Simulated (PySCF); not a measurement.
Gas-phase reaction: SnHCl₃ ⇌ SnHCl + 2 Cl

Energies from PySCF, thermal terms from the rigid-rotor harmonic-oscillator model, ideal gas at 1 bar. † marks an energy on the PBE0/def2-TZVP geometry and frequencies; other levels use their own. CCSD(T) freezes the core. Open shells (unrestricted): Cl (multiplicity 2, electronic degeneracy 6); the rest are closed-shell singlets. Spin-orbit splitting is ignored; it lowers the true energy and changes the entropy of Cl. B3LYP is the form with VWN-RPA correlation. Sn: scalar-relativistic def2 core potential, no spin-orbit coupling. SnHCl₃, SnHCl: computed as isolated molecules; such fragments, hydroxides, amides, oligomers or adducts are transient or little studied in the gas. CCSD(T) isn't extrapolated to the basis-set limit; its ΔH°(298 K) is 550.5 kJ in def2-SVP and 587.3 kJ in def2-TZVPP. The harmonic model lacks anharmonicity and excited electronic states, which grow with temperature; levels with a mode under 35 cm⁻¹ are left out. Soft modes under 120 cm⁻¹ make the harmonic entropy rough for SnHCl₃.

| level | ΔE electronic, kJ | ΔH°(298 K), kJ | ΔS°(298 K), J/K | ΔG°(1200 K), kJ |
|---|---|---|---|---|
| B3LYP/def2-TZVP† | 561 | 554 | 265 | 239 |
| CCSD(T)/def2-TZVPP† | 594 | 587 | 265 | 273 |
| HF/def2-TZVP† | 459 | 452 | 265 | 138 |
| PBE/def2-SVP | 606 | 599 | 263 | 287 |
| r2SCAN/def2-TZVP† | 625 | 618 | 265 | 303 |
| LDA/def2-TZVP† | 714 | 707 | 265 | 393 |
ΔH° is lowest at HF/def2-TZVP† and highest at LDA/def2-TZVP†. No reference value is set beside these.
